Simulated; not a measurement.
System: TaH$_{4}$ (charge +1, singlet). SMILES of the parent species: [TaH4]
Structure (B3LYP-D3(BJ)/def2-TZVP minimum search):
```xyz
5

Ta     0.0000     0.0000     0.0000
H      1.2596    -0.2521     1.1670
H     -1.2433     0.9912     0.6957
H     -0.6728    -1.5308    -0.4648
H      0.6565     0.7917    -1.3980
```
Charge +1, spin multiplicity 1.

Computed values are from the program. Cores are frozen in MP2, double hybrids, RPA and coupled cluster. Open shells: UHF or UKS. Spin-orbit coupling is left out. The frozen core is the preceding noble-gas configuration, with the filled d and f shells of earlier blocks. Past Kr the def2 sets carry scalar-relativistic core potentials. CBS(X,Y): correlation extrapolated as X^-3; Hartree-Fock from the larger set.

Problem. What is the zero-point energy at B3LYP-D3(BJ)/def2-TZVP, harmonic?

Solution. 68.6 kJ/mol.

Problem. What is the highest harmonic wavenumber at B3LYP-D3(BJ)/def2-TZVP?

Solution. 2006 cm⁻¹.

Problem. What is the total energy at CCSD(T)/CBS(def2-TZVPPD,def2-QZVPPD)?

Solution. -58.5482 Eh.

Problem. What is the entropy, 298 K, 1 atm at B3LYP-D3(BJ)/def2-TZVP?

Solution. 56.1 cal/(mol K), RRHO.

Problem. What is the T1 diagnostic at CCSD/def2-QZVPPD?

Solution. 0.025.
